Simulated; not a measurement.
A self-consistent single point of LiF (Pm-3m, 2 atoms in the cell) with the unnamed code.

Level of theory: PBE0, default PAW files made with PBE (plane waves; the unnamed code).

```
LiF
1.0
    2.47889     0.00000     0.00000
    0.00000     2.47889     0.00000
    0.00000     0.00000     2.47889
Li F
1 1
Cartesian
  0.00000   0.00000   0.00000
  1.23944   1.23944   1.23944
```

Reference input (self-consistent single point, DFT, PBE, plane waves, default PAW files): basis.ecutwfc = 30.9 Ry; kpoints.mp_grid.grid = 13 13 13; hamiltonian.xc = pbe; hamiltonian.pseudopotentials = {kind: paw} (the program's default PAW files); scf.occupations.method = gaussian; scf.occupations.width = 0.01 Ry. This run's input differs from it in these lines:

Input for the unnamed code:
```diff
@@ -12,5 +12,5 @@
 kpoints:
-  mp_grid: { grid: [13, 13, 13] }
+  mp_grid: { grid: [11, 11, 11] }
 hamiltonian:
-  xc: pbe
+  xc: pbe0
   pseudopotentials: { kind: paw }
```

Log, with long lists cut:

```
   [... inner SCF lines left out ...]
SCF 1 stopped early in 2 iterations: F = -1015.543072 eV  dr2 = 3.67e-5
Functional: x = 0.75 pbe(κ = 0.804, μ = 0.2195149727645171) + 0.25 exact, c = pbe(β = 0.06672455060314922)
Exchange kernel: α = 0.2500, full range, Wigner–Seitz truncation, v(0) = 25482.4396 eV·Å³, q-mesh 11×11×11, nearest image of the exchange supercell L = 27.27 …
SCF 2 converged in 6 iterations: F = -1015.624560 eV  dr2 = 4.82e-8
hybrid outer 1: dexx = +3.345e-3 eV, tail = 5.92e-6 eV
Exchange kernel: α = 0.2500, full range, Wigner–Seitz truncation, v(0) = 25482.4396 eV·Å³, q-mesh 11×11×11, nearest image of the exchange supercell L = 27.27 …
SCF 3 converged in 3 iterations: F = -1015.624706 eV  dr2 = 2.15e-9
hybrid outer 2: dexx = +1.098e-7 eV, tail = 7.33e-9 eV, Δε = 1.65e-3 eV (about 6.68e-5 eV left of the loop's levels)
hybrid SCF converged: 2 outer / 9 inner (+2 warm-up), last move |dexx| = 1.10e-7 eV, tail = 7.33e-9 eV
Stability not checked (fock_operator)
Free energy (F): -1015.624706 eV
Frozen-core exchange: fock
Internal energy: -1015.624706 eV  (E = F + TS)
E sigma→0 (E₀):  -1015.624706 eV
Fermi energy:    6.559514 eV
--- Forces (eV/Å), atoms counted from 1 ---
  atom   1  Li    -0.00000000     0.00000000     0.00000000
  atom   2  F      0.00000000    -0.00000000     0.00000000
--- Stress (GPa, compression-positive) ---
        4.473882       0.000000       0.000000
       -0.000000       4.473882       0.000000
       -0.000000       0.000000       4.473882
  P = ⅓ Tr σ = 4.4739 GPa (44.739 kbar)
  The stress holds the Pulay correction. Without it, at fixed plane waves, as pw.x and ABINIT print it: P = 4.1113 GPa
```

The run converged, with 11 iterations in all over 3 SCF loops. Against the reference run the pressure goes from 8.04 to 4.47 GPa and the gap on the mesh goes from 8.347 to 11.38 eV.

The starting cell was generated: these elements placed on a structure prototype, without a prior relaxation; it need not be a known phase or ordering of this composition. With a pressure of about 4 GPa the cell is away from its equilibrium volume at this level. The unnamed code's pressure includes its estimate of the finite-basis (Pulay) stress.

Cost on one core of a shared machine: roughly 50 s.
